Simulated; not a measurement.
The volume per atom in a series of structures.

Cell A: BaH2 (Pnma), 12 atoms in the cell, k-point mesh 8×6×4 on the run's own vectors.
```xyz
12
Lattice="0.0000 -4.1579 0.0000 -6.8218 0.0000 0.0000 0.0000 0.0000 -7.8441" Properties=species:S:1:pos:R:3 pbc="T T T"
Ba    -1.6304    -3.1184    -4.8029
Ba    -5.1914    -1.0395    -3.0412
Ba    -1.7805    -1.0395    -0.8808
Ba    -5.0413    -3.1184    -6.9633
H     -3.2190    -3.1184    -2.5069
H     -3.6028    -1.0395    -5.3372
H     -0.1919    -1.0395    -6.4289
H     -6.6299    -3.1184    -1.4152
H     -4.3995    -1.0395    -0.5612
H     -2.4223    -3.1184    -7.2828
H     -5.8332    -3.1184    -4.4833
H     -0.9886    -1.0395    -3.3608
```

Cell B: BaH2 (P6₃/mmc), 6 atoms in the cell; this is a structure built by hand that this text hasn't matched to a measured one, k-point mesh 12×12×6 on the run's own vectors.
```
BaH2
1.0
    4.43792     0.00000     0.00000
   -2.21896     3.84335     0.00000
    0.00000     0.00000     6.01747
Ba H
2 4
Cartesian
  0.00000   2.56223   1.50437
  2.21896   1.28112   4.51310
  2.21896   1.28112   1.50437
  0.00000   2.56223   4.51310
  0.00000   0.00000   0.00000
  0.00000   0.00000   3.00873
```

Computed with an electronic-structure code (plane waves, PAW), the program's default PAW set. Each column's cells are at rest at that level. Cells are local rest points, mostly with their start's symmetry. The meshes named are those of the closing points.

Values (Å³):

```tsv
system	PBE	r2SCAN (own geometry)
A	18.54	18.50
B	17.11	17.05
```

With PBE the value of A exceeds that of B by 1.43 Å³. With r2SCAN (own geometry) the value of A exceeds that of B by 1.45 Å³.

The program is a first-principles code.
